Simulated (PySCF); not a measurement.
Gas-phase reaction: Al2H6 + 2 C4H6 (butadiene) + 2 CCl = 2 Al(CH3)2Cl + C6H6

Method: PySCF energies plus ideal-gas RRHO corrections (1 bar). † marks an energy on the PBE0/def2-TZVP geometry and frequencies; other levels use their own. MP2 freezes the core. 6-31G* has spherical d functions here. Open shells (unrestricted): CCl (multiplicity 2); the rest are closed-shell singlets. Spin-orbit splitting is ignored; it lowers the true energy and changes the entropy of CCl. B3LYP is the form with VWN-RPA correlation. Al2H6, Al(CH3)2Cl: computed as isolated molecules; such fragments, hydroxides, amides, oligomers or adducts are transient or little studied in the gas. MP2 isn't extrapolated to the basis-set limit.

```
level               ΔH°(298 K), kJ
------------------  --------------
B3LYP/def2-TZVP†        (withheld)
BLYP/def2-TZVP†         (withheld)
HF/6-31G*               (withheld)
HF/def2-TZVP†           (withheld)
M06-2X/def2-TZVP†            -1675
MP2/def2-TZVPP†              -1733
PBE0/def2-TZVP               -1651
ωB97X-V/def2-TZVP†           -1635
```

Problem. Fill in the missing entries.

Solution. 
- B3LYP/def2-TZVP†, ΔH°(298 K), kJ: -1564
- BLYP/def2-TZVP†, ΔH°(298 K), kJ: -1500
- HF/6-31G*, ΔH°(298 K), kJ: -1473
- HF/def2-TZVP†, ΔH°(298 K), kJ: -1429
